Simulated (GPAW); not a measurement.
# Work function of 2H-HfCl2 monolayer at several levels, part 2 of 2

Aim: the work function of both faces of 2H-HfCl2 monolayer, and its spread over functionals and bases. Where a layer proves gapped, the work function hangs on where the smearing puts the Fermi level, and the band edges take its place.

GPAW 26.7.0; GPAW, PAW setups; layer in a repeated cell with vacuum, relaxation of atoms and in-plane cell (the session's first sound run).

So far, upper work function (eV): step 3 (the slab's potential, PBE, GPAW) 3.26; step 4 (revPBE) 3.15; step 5 (GPAW, PAW setups) 3.91; step 6 (LDA) 3.53; step 7 (RPBE) 3.17.

## 8. OptPBE vdW: xc = "optPBE-vdW"

The same geometry under optPBE-vdW, to see how far the functional moves the levels against the vacuum (the van der Waals functionals take revPBE setups).

Input file run.py:

```python
import json
import numpy as np
from ase import Atoms
from gpaw import GPAW, PW

slab = Atoms(
    ['Cl', 'Hf', 'Cl'],
    positions=[
        [-0.00000, 1.93173, 8.00000],
        [-0.00000, -0.00000, 9.73068],
        [-0.00000, 1.93173, 11.46136]],
    cell=[[3.34586, -0.0, 0.0], [-1.67293, 2.8976, 0.0], [0.0, 0.0, 19.4614]],
    pbc=[True, True, False])

slab.calc = GPAW(mode=PW(400), xc='optPBE-vdW', kpts={'size': (9, 9, 1), 'gamma': True},
                 occupations={'name': 'fermi-dirac', 'width': 0.05}, nbands='160%',
                 convergence={'density': 1e-05}, maxiter=200,
                 poissonsolver={'dipolelayer': 'xy'},
                 symmetry={'tolerance': 1e-3}, txt='slab.txt')
result = {}
energy = slab.get_potential_energy()
fermi = slab.calc.get_fermi_level()
v = slab.calc.get_electrostatic_potential().mean((0, 1)) - fermi
n = slab.calc.get_pseudo_density().mean((0, 1))
L = slab.cell[2, 2]
z = np.arange(len(v)) * L / len(v)
low, high = slab.positions[:, 2].min(), slab.positions[:, 2].max()
below, above = np.interp([low - 5.8, high + 5.8], z, v)
slopes = [np.interp(x, z, np.gradient(v, z)) for x in (low - 5.8, high + 5.8)]
eps = np.array([[slab.calc.get_eigenvalues(k, s) for k in range(len(slab.calc.get_ibz_k_points()))]
                for s in range(slab.calc.get_number_of_spins())]) - fermi
top, bottom = eps[eps < 0].max(), eps[eps > 0].min()
dipole = slab.get_dipole_moment()[2]
print(f'energy {energy:.4f} eV, Fermi level {fermi:.4f} eV, dipole {dipole:.5f} e A')
print(f'potential 5.8 A off the faces, from the Fermi level: lower {below:.4f} eV, upper {above:.4f} eV')
print(f'slope of the potential there: lower {slopes[0]:.5f}, upper {slopes[1]:.5f} eV/A')
print(f'nearest levels on the mesh: {top:.4f} and {bottom:.4f} eV')
print('magnetic moment', round(slab.get_magnetic_moment(), 3))
result.update(energy=energy, fermi=fermi, dipole=dipole, below=below, above=above, slopes=slopes, edges=[top, bottom],
              z=z.tolist(), v=v.tolist(), n=n.tolist(), positions=slab.positions.tolist(),
              forces=slab.get_forces(apply_constraint=False).tolist(), moments=slab.get_magnetic_moments().tolist())
json.dump(result, open('result.json', 'w'))
```

Started as:

```bash
$ OMP_NUM_THREADS=1 OPENBLAS_NUM_THREADS=1 python run.py
```

The job ended after 21 s (1 thread of Intel Xeon Platinum 8488C (Sapphire Rapids), shared host; peak memory 0.3 GiB).

Numbers from this step:

```yaml
levels_nearest_the_fermi_level_on_the_mesh: -0.4691, 0.5280 eV from the Fermi level
upper_work_function: 3.530 eV
lower_work_function: 3.522 eV
upper_ionisation_energy: 3.999 eV
```

The highest filled level lies 0.469 eV under the Fermi level, so the ionisation energy from the upper face is 3.530 + 0.469 = 3.999 eV, against 3.731 eV in the base run.

## 9. Real-space grid: mode = "fd"

A real-space grid is a second complete basis, so it checks the plane-wave result.

run.py, as its differences from that of step 8:

```diff
@@ -3,3 +3,3 @@
 from ase import Atoms
-from gpaw import GPAW, PW
+from gpaw import GPAW
 
@@ -14,3 +14,3 @@
 
-slab.calc = GPAW(mode=PW(400), xc='optPBE-vdW', kpts={'size': (9, 9, 1), 'gamma': True},
+slab.calc = GPAW(mode='fd', h=0.18, xc='PBE', kpts={'size': (9, 9, 1), 'gamma': True},
                  occupations={'name': 'fermi-dirac', 'width': 0.05}, nbands='160%',
```

Wall time 52 s (1 thread); peak memory 0.36 GiB.

This step gave:

```
dipole along the normal : -4.45e-4 e·Å
upper work function     : 3.263 eV
lower work function     : 3.255 eV
upper ionisation energy : 3.732 eV
```

The highest filled level lies 0.469 eV under the Fermi level, so the ionisation energy from the upper face is 3.263 + 0.469 = 3.732 eV, against 3.731 eV in the base run.

## 10. Atomic orbitals: mode = "lcao"

Atom-centred orbitals end a few angstrom from the surface, which tests how much the density's tail matters.

run.py, as its differences from that of step 9:

```diff
@@ -14,4 +14,4 @@
 
-slab.calc = GPAW(mode='fd', h=0.18, xc='PBE', kpts={'size': (9, 9, 1), 'gamma': True},
-                 occupations={'name': 'fermi-dirac', 'width': 0.05}, nbands='160%',
+slab.calc = GPAW(mode='lcao', basis='dzp', h=0.18, xc='PBE', kpts={'size': (9, 9, 1), 'gamma': True},
+                 occupations={'name': 'fermi-dirac', 'width': 0.05}, nbands='120%',
                  convergence={'density': 1e-05}, maxiter=200,
```

The job ended after 48 s (1 thread; peak memory 0.24 GiB).

Numbers from this step:

* levels nearest the Fermi level on the mesh: -0.4952, 0.5537 eV from the Fermi level
* upper work function: 3.229 eV
* lower work function: 3.221 eV
* upper ionisation energy: 3.724 eV

The highest filled level lies 0.495 eV under the Fermi level, so the ionisation energy from the upper face is 3.229 + 0.495 = 3.724 eV, against 3.731 eV in the base run.

## 11. All levels side by side

Times are for 1 thread of Intel Xeon Platinum 8488C (Sapphire Rapids), shared host. Results by setting:

```tsv
no.	run	upper ionisation energy (eV)	time	memory (GiB)
1	pw	3.731	12 s	0.18
2	revPBE	3.633	12 s	0.18
3	vdW DF2	4.198	22 s	0.3
4	LDA	3.971	11 s	0.17
5	RPBE	3.643	12 s	0.18
6	optPBE vdW	3.999	21 s	0.3
7	fd	3.732	52 s	0.36
8	lcao	3.724	48 s	0.24
```

## 12. Side by side

Results and costs are gathered.

This step: comparison of work functions, dipole and cost (GPAW 26.7.0).

Ladder, by row:

```tsv
step	code	work function, upper (eV)	work function, lower (eV)	dipole (e Å)	wall time (s)	peak memory (GiB)	threads
pw	GPAW	3.261	3.253	-5.03e-4	12.19	0.18	1
revPBE	GPAW	3.155	3.146	-5.03e-4	11.91	0.18	1
vdW-DF2	GPAW	3.911	3.902	-5.03e-4	21.54	0.3	1
LDA	GPAW	3.529	3.521	-5.03e-4	11.34	0.17	1
RPBE	GPAW	3.166	3.158	-5.03e-4	12.25	0.18	1
optPBE-vdW	GPAW	3.53	3.522	-5.03e-4	20.6	0.3	1
fd	GPAW	3.263	3.255	-4.45e-4	52.13	0.36	1
lcao	GPAW	3.229	3.221	-4.45e-4	48	0.24	1
```

## 13. A changed run

One more run, with changed settings.

This step: GPAW, PAW setups; slab in vacuum (GPAW 26.7.0).

run.py, as its differences from that of step 10:

```diff
@@ -3,3 +3,3 @@
 from ase import Atoms
-from gpaw import GPAW
+from gpaw import GPAW, PW
 
@@ -14,5 +14,5 @@
 
-slab.calc = GPAW(mode='lcao', basis='dzp', h=0.18, xc='PBE', kpts={'size': (9, 9, 1), 'gamma': True},
-                 occupations={'name': 'fermi-dirac', 'width': 0.05}, nbands='120%',
-                 convergence={'density': 1e-05}, maxiter=200,
+slab.calc = GPAW(mode=PW(400), xc='PBE', kpts={'size': (1, 1, 1), 'gamma': True},
+                 occupations={'name': 'fermi-dirac', 'width': 0.05}, nbands='160%',
+                 convergence={'density': 1e-05}, maxiter=50,
                  poissonsolver={'dipolelayer': 'xy'},
```

Run time: 3.6 s. Hardware: 1 thread; peak memory 0.15 GiB.

The run finished. A setting was moved off its sound value on purpose, so it serves as a test and not as the result.

The fault put into the input: one k-point (kpts = [1, 1]).

The two runs compared:

```tsv
quantity	this run	sound run	difference
upper work function (eV)	4.6054	3.2613	1.34
lower work function (eV)	4.5971	3.2530	1.34
upper ionisation energy (eV)	5.6301	3.7308	1.90
```

The two runs differ clearly in the upper ionisation energy: 5.63 eV against 3.73 eV.

## 14. Outcome

```json
{"work function, upper and lower face (Fermi level placed in the gap by the smearing)": "3.261 and 3.253 eV", "ionisation energy from the upper face (highest filled level on the mesh)": "3.73 eV", "electron affinity from the upper face (lowest empty Kohn-Sham level on the mesh)": "2.73 eV", "dipole along the normal": "-5.0e-4 e Å"}
```

With plane waves and PBE the ionisation energy from the upper face is 3.73 eV and the Kohn-Sham electron affinity 2.73 eV. The levels nearest the Fermi level on the mesh lie 0.998 eV apart, so the slab is gapped there: the smearing puts the Fermi level inside the gap, and from either face the ionisation energy is the work function plus 0.47 eV. Both are Kohn-Sham levels on the mesh, and semilocal gaps are too small, so the affinity tends to come out too large and the ionisation energy too small. Work functions of a gapped slab move with the place of the Fermi level in the gap; over the runs without a planted fault the highest filled level on the mesh lies 3.63 (revPBE) to 4.20 eV (vdW-DF2) under the upper vacuum level. The starting lattice was a guess from atomic radii; the relaxation moved it by -6 %. With elements this heavy, spin-orbit coupling can move band edges by tenths of an eV. The small printed dipole stands for a step of 9.4 meV from the lower to the upper face, and the probes find 8.3 meV; values this small are near the numerical noise of both. The layer's cell and atoms come from the relaxation; spin-orbit coupling and temperature are left out.

[Logs are printed without paths, hosts, clocks, repeated set-up lines and the standing remarks that a program may print on its own settings, such as how far it seeks lower states.]

[Hosts, paths, dates, database ids (printed as entryN), source tags and the programs' standing remarks are cut or masked in the printed files.]
